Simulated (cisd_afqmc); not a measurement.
Input (AFQMC/CISD/cc-pV(D+d)Z; cisd_afqmc is a phaseless AFQMC code with CISD trial states that reads the integrals written by the unnamed code): A basis named .json is the Basis Set Exchange file of that set.

Input for the unnamed code:
```python
import cisd_afqmc

open("ham.yaml", "w").write("""\
crystal:
  periodic: [false, false, false]
  atoms:
    - {symbol: Al, position_ang: [0.08743083, 0.01634629, 0.06463959]}
    - {symbol: H, position_ang: [-0.35206385, -1.45883506, -0.37059039]}
    - {symbol: H, position_ang: [-0.78453698, 1.24633333, -0.46972425]}
basis:
  gaussian:
    orbitals: cc-pV_D+d_Z.json
magnetization: {spin_polarized: true, initial_magnetization: 1}
correlation: {method: ccsd, electrons: outside_noble_gas, hamiltonian_folder: ham}
""")
rep = cisd_afqmc.dft("ham.yaml")
e_ccsd = rep["correlation"]["coupled_cluster"]["energy"]["hartree"]
out = cisd_afqmc.run("ham", e_ccsd, trial="CISD", walkers=200, populations=8, threads=8, dt=0.005, steps=40, early=24, settle=10, least=32,
    cut=5e-5, rank_cut=2e-4, target=0.0004, seconds=1500, seed=1, memory=17280, gpu=False)
```

Output:

```
orbitals 28, occupied [3, 2], factors 124 of 333, rank of the doubles 60 of 127
E(HF) = -243.028943
E(CCSD) on the cut factors = -243.104139, shift to the whole factors -0.000012
Energy of the trial state on the determinant = -243.104024
  tau behind 7.2 of longer steps, mean of the populations' last blocks
   2.0  -243.10563
   4.0  -243.10545
   6.0  -243.10529
   8.0  -243.10556
blocks 344 (1 outliers left out), error by blocks joined: 1: 0.00002, 2: 0.00003, 4: 0.00003, 8: 0.00004, 16: 0.00004
E(AFQMC/CISD) = -243.10550 +/- 0.00004
```

The two halves of the walk average -243.10540 and -243.10559 Eh, farther apart than the printed bar allows, so the bar may be too narrow.
